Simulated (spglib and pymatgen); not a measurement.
Space group Pmn2₁ (No. 31); a = 7.788 Å, b = 7.045 Å, c = 6.636 Å, α = 90.00°, β = 90.00°, γ = 90.00°

```
atom  site  symmetry       x       y       z
----  ----  --------  ------  ------  ------
Cd      2a       m..  0.0000  0.1445  0.0158
Ag      4b         1  0.2430  0.3238  0.4947
Ge      2a       m..  0.5000  0.1737  0.0121
S       2a       m..  0.0000  0.8199  0.1766
S       4b         1  0.2685  0.3337  0.1191
S       2a       m..  0.0000  0.1212  0.6310
```

Q: Expand the sites to the full conventional cell.

A: 16 atoms, in fractional coordinates:

```tsv
atom	x	y	z
Cd	0.0000	0.1445	0.0158
Cd	0.5000	0.8555	0.5158
Ag	0.2430	0.3238	0.4947
Ag	0.2570	0.6762	0.9947
Ag	0.7430	0.6762	0.9947
Ag	0.7570	0.3238	0.4947
Ge	0.0000	0.8263	0.5121
Ge	0.5000	0.1737	0.0121
S	0.0000	0.8199	0.1766
S	0.5000	0.1801	0.6766
S	0.2315	0.6663	0.6191
S	0.2685	0.3337	0.1191
S	0.7315	0.3337	0.1191
S	0.7685	0.6663	0.6191
S	0.0000	0.1212	0.6310
S	0.5000	0.8788	0.1310
```

Structure: Materials Project mp-554105, relaxed with DFT. Worked out with spglib and pymatgen to 0.01 Å.
